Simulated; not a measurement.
Unnamed-code run on the (101) slab of WC (cut from a parent of space group no. 187; 8 atoms in the cell): self-consistent single point.

Level of theory: PBE, PAW files (plane waves; the unnamed code).

```xyz
8
Lattice="2.9166 0.0000 0.0000 -1.4583 3.8003 0.0000 0.0000 0.0000 15.9761" Properties=species:S:1:pos:R:3 pbc="T T T"
W      0.4874     0.4888     5.0059
W      0.4876     2.6353     6.8853
W      1.9399     0.9414     8.8018
W     -0.9181     3.0373    10.6568
C      1.9275     2.0991     5.3356
C      0.4811     0.4417     7.1858
C      0.4907     2.5661     9.0444
C      1.9804     0.8938    10.9887
```

Reference input (self-consistent single point, DFT, PBE, plane waves, PAW files): basis.ecutwfc = 420 eV; kpoints.mp_grid.grid = 10 7 1; hamiltonian.xc = pbe; hamiltonian.pseudopotentials = {kind: paw} (the program's default PAW files); scf.occupations.method = fermi_dirac; scf.occupations.width = 0.136 eV. This run's input differs from it in these lines:

Input for the unnamed code:
```diff
@@ -22,3 +22,3 @@
 scf:
-  occupations: { method: fermi_dirac, width: 0.136 }
+  occupations: { method: fermi_dirac, width: 0.01 }
 output:
```

Output, abridged:

```
SCF iter   1: F=—  HF=-42551.714863 eV  |F-HF|=—  |Δ(HF+E_count)|=         —  Δρ=1.08e-1  dr2=4.94e1  ethr=3.10e-3  ⟨swp⟩=8.0  Hψ=7913  notcnv=0
all-band conjugate gradients solve this SCF's bands
preconditioner: auto → LDOS
SCF iter   2: F=—  HF=-42556.960727 eV  |F-HF|=—  |Δ(HF+E_count)|=    5.25e0  Δρ=1.57e-1  dr2=6.76e1  ethr=3.10e-3  ⟨swp⟩=4.5  Hψ=4554  notcnv=0  defer=103
   [... lines left out ...]
SCF iter   9: F=—  HF=-42543.076470 eV  |F-HF|=—  |Δ(HF+E_count)|=   2.20e-6  Δρ=9.30e-5  dr2=3.27e-5  ethr=4.39e-7  ⟨swp⟩=2.4  Hψ=2616  notcnv=0  defer=100
SCF iter  10: F=—  HF=-42543.076471 eV  |F-HF|=—  |Δ(HF+E_count)|=   6.05e-7  Δρ=2.98e-5  dr2=2.25e-6  ethr=4.54e-8  ⟨swp⟩=2.3  Hψ=2480  notcnv=0  defer=100
SCF iter  11: F=—  HF=-42543.076472 eV  |F-HF|=—  |Δ(HF+E_count)|=   6.23e-7  Δρ=1.00e-5  dr2=4.11e-7  ethr=3.12e-9  ⟨swp⟩=3.0  Hψ=2745  notcnv=0  defer=100
SCF iter  12: F=-42543.076472 eV  HF=-42543.076472 eV  |F-HF|=9.55e-9  |Δ(HF+E_count)|=   1.92e-7  Δρ=3.68e-6  dr2=3.89e-8  ethr=1.39e-10  ⟨swp⟩=21.1  Hψ=9573  notcnv=0
SCF 1 converged in 12 iterations: F = -42543.076472 eV  dr2 = 3.89e-8
Free energy (F): -42543.076472 eV
Internal energy: -42543.075622 eV  (E = F + TS)
E sigma→0 (E₀):  -42543.076047 eV
Entropy (-TS):   -0.000850 eV (-0.106 meV/atom)
Fermi energy:    7.454630 eV
--- Forces (eV/Å), atoms counted from 1 ---
  atom   1  W     -0.12744432     0.20042321     1.57469423
  atom   2  W     -0.16670236    -0.59267761    -0.56758385
  atom   3  W      0.34805670    -0.24677737     0.05907047
  atom   4  W     -0.41827451     1.17480164    -0.11592490
  atom   5  C      0.25662851     0.19553998    -0.57511467
  atom   6  C      0.03842784     0.01705365    -0.61547389
  atom   7  C      0.06361965     0.32017362     0.82326675
  atom   8  C      0.00569321    -1.06852556    -0.58284610
--- Stress (GPa, compression-positive) ---
       -3.805199       0.086977      -0.810939
        0.086977     -11.072232      -0.370504
       -0.810939      -0.370503      -2.890974
  P = ⅓ Tr σ = -5.9228 GPa (-59.228 kbar)
  The stress holds the Pulay correction. Without it, at fixed plane waves, as pw.x and ABINIT print it: P = -6.0263 GPa
```

The run converged in 12 iterations. Against the reference run the free energy rises by 13.0 meV/atom and the largest force moves little (1.602 to 1.593 eV/Å).

The starting cell comes from a database of computed structures (which also holds hypothetical and non-ambient phases and stackings), without a prior relaxation at this level. The slab is cut from that crystal, and its faces are unrelaxed. Its atoms were displaced at random. Spin-orbit coupling is off. Spin polarisation is off. Forces in this geometry exceed 1 eV/Å.
